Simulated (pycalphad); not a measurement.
# Effect of Al content in Mg-Al-Li

All values are pycalphad results on the COST 507 light-alloy database (1999) (1 atm), not direct measurements. These are 1990s assessments: newer ones move some temperatures and phases. Amounts are mole fractions of atoms.

Q: One of these alloys has its liquidus at 867 K, its solidus at 732 K, and holds HCP_A3 0.92, LIQUID 0.08 at 760 K. Which?
A) Mg-8.543Al-2.045Li (wt.%)
B) Mg-4.289Al-2.054Li (wt.%)
C) Mg-16.94Al-2.028Li (wt.%)

A: A, Mg-8.543Al-2.045Li (wt.%). The others: Mg-4.289Al-2.054Li (wt.%), liquidus 888, solidus 818; Mg-16.94Al-2.028Li (wt.%), liquidus 821, solidus 652

HCP_A3 is hcp.
